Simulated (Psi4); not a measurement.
C₃H₁₂BN, charge +1, doublet, geometry from GFN2-xTB (a state made from the parent by changing its charge; the spin is typed, not shown lowest). Base run: R2SCAN/STO-3G (Psi4 1.11).

Input for Psi4:
```
memory 2 GB

molecule mol {
1 2
B     0.700046    0.994396    1.023372
H     1.867004    1.183488    0.766356
H     0.552262    2.151384    0.701885
H     0.469515    0.719895    2.139140
C     0.314661    0.355197   -1.387441
N     0.011229    0.016345    0.014878
C    -1.450516    0.072086    0.209290
C     0.476756   -1.358569    0.279683
H    -0.176833   -0.344112   -2.064374
H     1.387108    0.308398   -1.567260
H    -0.034168    1.359378   -1.621105
H    -1.707343   -0.207634    1.228763
H    -1.950147   -0.613205   -0.476621
H    -1.819622    1.079020    0.022969
H    -0.001033   -2.058848   -0.406697
H     1.555176   -1.425725    0.147731
H     0.233843   -1.650718    1.299016
}

set {
  basis sto-3g
  reference uks
}

energy('r2scan')
print_variables()
```

The base run was repeated with changes; each row names its change, and settings that it needs were set with it.

```
change                          ΔE vs base (µEh)  SCF cycles  grid points  basis functions
------------------------------  ----------------  ----------  -----------  ---------------
base                                         0.0           8       356668               37
scf_initial_accelerator = none               0.0           8       356668               37
dft_radial_points = 99                       113           8       468172               37
guess = core                                 0.0          15       356668               37
dft_spherical_points = 110                  -179           8       130161               37
dft_spherical_points = 974                  -3.1           8      1147725               37
diis_max_vecs = 3                            0.0          10       356668               37
basis_guess = sto-3g                         0.0           1       356668               37
dft_nuclear_scheme = becke                 -28.8           8       353622               37
dft_basis_tolerance = 1e-8                   0.0           8       354041               37
dft_radial_scheme = mura                     154           8       363182               37
df_basis_scf = cc-pvtz-jkfit                1373           8       356668               37
df_basis_scf = cc-pvqz-jkfit                1442           8       356668               37
```

Open shells are given as the SCF converged; they aren't shown to be the lowest states, and a large step between rows can be another state.
